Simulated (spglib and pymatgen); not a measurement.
Space group P-43m (No. 215); a = b = c = 5.8944 Å, α = β = γ = 90.00°

```json
[
 {"atom": "Na", "site": "1b", "symmetry": "-43m", "x": "0.5000", "y": "0.5000", "z": "0.5000"},
 {"atom": "Ti", "site": "1a", "symmetry": "-43m", "x": "0.0000", "y": "0.0000", "z": "0.0000"},
 {"atom": "Cu", "site": "3d", "symmetry": "-42.m", "x": "0.0000", "y": "0.0000", "z": "0.5000"},
 {"atom": "Se", "site": "4e", "symmetry": ".3m", "x": "0.2339", "y": "0.2339", "z": "0.2339"}
]
```

Question: List the strongest reflections for Cu Kα radiation (λ = 1.54184 Å).

Answer: Simulated powder pattern, Cu Kα, λ = 1.54184 Å (kinematic, ideal powder, no thermal factors, no anomalous dispersion; the 30 strongest lines at most, above 1 %, up to 2θ = 90°):

| 2θ (°) | I/Imax (%) | hkl |
|---|---|---|
| 15.03 | 34 | (100) |
| 26.19 | 100 | (111) |
| 34.01 | 4.2 | (210) |
| 37.37 | 3.5 | (211) |
| 43.42 | 97 | (220) |
| 46.20 | 7.1 | (221)+(300) |
| 51.41 | 43 | (311) |
| 56.27 | 8.7 | (320) |
| 58.60 | 1.7 | (321) |
| 63.09 | 14 | (400) |
| 65.27 | 2.3 | (410)+(322) |
| 67.41 | 2.4 | (411)+(330) |
| 69.51 | 16 | (331) |
| 79.69 | 27 | (422) |
| 81.68 | 1.3 | (500)+(430) |
| 83.65 | 2.4 | (431)+(510) |
| 85.62 | 11 | (511)+(333) |
| 89.55 | 4.7 | (432)+(520) |

The structure is the DFT-relaxed one (GGA, GGA+U or r2SCAN) of Materials Project entry mp-1180119. By spglib and pymatgen, symprec 0.01 Å.
